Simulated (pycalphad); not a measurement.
**Effect of Zn content in Sn-Zn**

CALPHAD calculation (pycalphad, COST 507 light-alloy database (1999)), 1 atm. The database dates from 1999; later assessments differ in places, in temperatures and in the compounds included. Phase fractions are per mole of atoms.

| alloy | liquidus (°C) | first solid | solidus (°C) | phases at 57 °C |
|---|---|---|---|---|
| Sn-1.48Zn (at.%) | … | BCT_A5 | 199 | … |
| Sn-2.96Zn (at.%) | 224 | BCT_A5 | 199 | BCT_A5 0.97, HCP_ZN 0.03 |
| Sn-4.44Zn (at.%) | 220 | BCT_A5 | 199 | BCT_A5 0.96, HCP_ZN 0.04 |
| Sn-11.84Zn (at.%) | 202 | BCT_A5 | 199 | BCT_A5 0.88, HCP_ZN 0.12 |

### Question
Fill in the missing entries.

### Answer

- Sn-1.48Zn (at.%), liquidus (°C): 228
- Sn-1.48Zn (at.%), phases at 57 °C: BCT_A5 0.99, HCP_ZN 0.01

HCP_ZN is hcp (Zn); BCT_A5 is bct (Sn).
